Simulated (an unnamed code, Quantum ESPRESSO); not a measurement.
An unnamed-code input for a self-consistent single point of PdAu3 (P1, 4 atoms in the cell) (DFT, PBEsol, plane waves, PAW files made with PBE):

Input for the unnamed code:
```yaml
# PdAu3
crystal:
  lattice:
    - [-2.011548, 2.011548, 3.922597]
    - [2.011548, -2.011548, 3.922597]
    - [2.011548, 2.011548, -3.922597]
  atoms:
    - { symbol: Pd, position: [-0.030608, 0.003694, -0.013589] }
    - { symbol: Au, position: [0.767096, 0.228506, 0.492912] }
    - { symbol: Au, position: [0.260874, 0.767748, 0.526825] }
    - { symbol: Au, position: [0.502638, 0.500053, -0.006148] }
basis:
  ecutwfc: 30.9 Ry
kpoints:
  mp_grid:
    grid: [5, 5, 6]
hamiltonian:
  xc: pbesol
  pseudopotentials:
    paw: { folder: ./paw }
    kind: paw
scf:
  occupations:
    method: gaussian
    width: 0.0037 Ry
output:
  forces: true
  eigenvalues: true
  stress: true
```

Translate this input to Quantum ESPRESSO.

This is the input that was run; spellings and numerical settings could be chosen otherwise.

```fortran
&CONTROL
 calculation = 'scf',
 prefix = 'run',
 outdir = './out',
 pseudo_dir = './',
 tprnfor = .true.,
 tstress = .true.,
/
&SYSTEM
 ibrav = 0,
 nat = 4,
 ntyp = 2,
 ecutwfc = 40,
 ecutrho = 320,
 occupations = 'smearing',
 smearing = 'gauss',
 degauss = 0.0036749,
/
&ELECTRONS
 conv_thr = 1e-10,
 mixing_beta = 0.3,
/
ATOMIC_SPECIES
Pd   106.4200  pd_pbesol_v1.4.uspp.F.UPF
Au   196.9666  au_pbesol_v1.uspp.F.UPF
CELL_PARAMETERS {bohr}
  -3.80127481     3.80127481     7.41263403
   3.80127481    -3.80127481     7.41263403
   3.80127481     3.80127481    -7.41263403
ATOMIC_POSITIONS {alat}
Pd    0.00859864   -0.01988111   -0.01078691
Au   -0.01896242    0.42821001    0.40693990
Au    0.42912205    0.00828231    0.40621700
Au   -0.00362535   -0.00147912    0.81667995
K_POINTS {automatic}
5 5 6  0 0 0
```

Basis, cutoffs, solver keys and any potentials are the target program's own. This input uses DFT, PBEsol, plane waves, GBRV 1.5 ultrasoft (PBESOL) pseudopotentials. The width in Ry is rounded to four decimals.

The starting cell comes from a database of computed structures (which also holds hypothetical and non-ambient phases and stackings), without a prior relaxation at this level. Its atoms were displaced at random from the sites of space group no. 139. For this run, on top of that: lattice scaled by 0.98.
